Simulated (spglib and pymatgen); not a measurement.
Space group P6₃/mmc (No. 194); a = b = 2.517 Å, c = 12.109 Å, α = β = 90.00°, γ = 120.00°

```json
[
 {"atom": "Co", "site": "4f", "symmetry": "3m.", "x": "0.3333", "y": "0.6667", "z": "0.0889"},
 {"atom": "Co", "site": "2d", "symmetry": "-6m2", "x": "0.6667", "y": "0.3333", "z": "0.2500"},
 {"atom": "H", "site": "2a", "symmetry": "-3m.", "x": "0.0000", "y": "0.0000", "z": "0.0000"}
]
```

In the conventional cell, repeated periodically, the Co atom at (0.3333, 0.6667, 0.0889) of the first cell is replaced by Sc; no atom relaxes.

Task: What space group results, and how do the sites split?

Result: Trigonal, point group 3m (order 6, from 24), Pearson symbol hP8. Geometry alone; nothing is said of energy. Sites in one of the equivalent settings:

Space group P3m1 (No. 156); a = 2.5167 Å, b = 2.5167 Å, c = 12.1092 Å, α = 90.00°, β = 90.00°, γ = 120.00°

| atom | site | symmetry | x | y | z |
|---|---|---|---|---|---|
| Sc | 1b | 3m. | 0.3333 | 0.6667 | 0.0889 |
| Co | 1c | 3m. | 0.6667 | 0.3333 | 0.9111 |
| Co | 1c | 3m. | 0.6667 | 0.3333 | 0.5889 |
| Co | 1b | 3m. | 0.3333 | 0.6667 | 0.4111 |
| Co | 1b | 3m. | 0.3333 | 0.6667 | 0.7500 |
| Co | 1c | 3m. | 0.6667 | 0.3333 | 0.2500 |
| H | 1a | 3m. | 0.0000 | 0.0000 | 0.0000 |
| H | 1a | 3m. | 0.0000 | 0.0000 | 0.5000 |

Structure: Materials Project mp-1025425, relaxed with DFT. (spglib and pymatgen; tolerance 0.01 Å.)
